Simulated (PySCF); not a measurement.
C₄H₁₃Al₂N, SMILES [CH3][Al]([CH3])[NH][Al]([CH3])[CH3], GFN2-xTB optimised geometry.

```
20

Al    -1.16     1.24    -0.18
C     -1.24     3.17     0.35
C     -2.71     0.22    -0.90
N      0.43     0.39     0.00
Al     1.25    -1.22     0.00
C      0.14    -2.88     0.00
C      3.25    -1.22     0.00
H     -0.53     3.79    -0.20
H     -1.02     3.32     1.41
H     -2.23     3.59     0.17
H     -3.67     0.50    -0.44
H     -2.57    -0.85    -0.74
H     -2.84     0.36    -1.98
H      1.15     1.10     0.16
H      0.73    -3.79     0.15
H     -0.62    -2.85     0.79
H     -0.40    -3.01    -0.94
H      3.66    -0.70    -0.87
H      3.67    -0.72     0.88
H      3.65    -2.24    -0.02
```

Density from CAM-B3LYP/def2-SVP run with PySCF at that geometry.

Minimum of the electron density along straight lines between bonded atoms, close to the bond critical point (lines longer than 1.1 times the sum of covalent radii, or with two minima, are not listed):

```
bond    length / Å  ρ at the minimum / e bohr⁻³  ∇²ρ there / e bohr⁻⁵  position (fraction from the first atom)
------  ----------  ---------------------------  --------------------  ---------------------------------------
Al1–C2       1.998                        0.078                  0.30                                     0.40
Al1–C3       1.992                        0.079                  0.30                                     0.40
Al1–N4       1.810                        0.089                  0.60                                     0.42
N4–Al5       1.810                        0.089                  0.60                                     0.59
Al5–C6       1.993                        0.079                  0.30                                     0.40
Al5–C7       1.999                        0.078                  0.30                                     0.40
C2–H8        1.095                        0.264                 -0.91                                     0.62
C2–H9        1.095                        0.264                 -0.92                                     0.62
C2–H10       1.094                        0.266                 -0.93                                     0.62
C3–H11       1.094                        0.265                 -0.92                                     0.62
C3–H12       1.095                        0.265                 -0.92                                     0.62
C3–H13       1.094                        0.264                 -0.91                                     0.62
N4–H14       1.024                        0.316                 -1.37                                     0.76
C6–H15       1.094                        0.266                 -0.93                                     0.62
C6–H16       1.095                        0.264                 -0.92                                     0.62
C6–H17       1.095                        0.264                 -0.92                                     0.62
C7–H18       1.095                        0.264                 -0.92                                     0.62
C7–H19       1.095                        0.264                 -0.91                                     0.62
C7–H20       1.094                        0.266                 -0.93                                     0.62
```
